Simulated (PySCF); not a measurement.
Gas-phase reaction: 2 WF₄NH + F₂ + 2 HF → 2 WF₆ + 2 NH₂

Energies from PySCF, thermal terms from the rigid-rotor harmonic-oscillator model, ideal gas at 1 bar. † marks an energy on the PBE0/def2-TZVP geometry and frequencies. CCSD(T) freezes the core. Open shells (unrestricted): NH₂ (multiplicity 2); the rest are closed-shell singlets. W: scalar-relativistic def2 core potential, no spin-orbit coupling. WF₄NH: computed as isolated molecules; such fragments, hydroxides, amides, oligomers or adducts are transient or little studied in the gas. CCSD(T) isn't extrapolated to the basis-set limit. The harmonic model lacks anharmonicity and excited electronic states, which grow with temperature; levels with a mode under 35 cm⁻¹ are left out. Soft modes under 120 cm⁻¹ make the harmonic entropy rough for WF₄NH. Warning, large T1 diagnostic: WF₆ (CCSD(T)/def2-SVP†).

ΔH° and ΔS° at 298 K: BLYP/def2-TZVP† -342 kJ, -149 J/K; CCSD(T)/def2-SVP† -299 kJ, -149 J/K; HF/def2-TZVP† -498 kJ, -149 J/K.

Question: With the heat capacities included, give log10 K (1 bar) at 1200, 1400, 1600, 1800, 2500 K from BLYP/def2-TZVP†, CCSD(T)/def2-SVP†, HF/def2-TZVP†.

Answer: 
```
T (K)  BLYP/def2-TZVP†  CCSD(T)/def2-SVP†  HF/def2-TZVP†
-----  ---------------  -----------------  -------------
1200               7.1                5.2           13.9
1400               5.0                3.4           10.8
1600               3.4                2.0            8.5
1800               2.1                0.9            6.7
2500              -0.6               -1.5            2.7
```
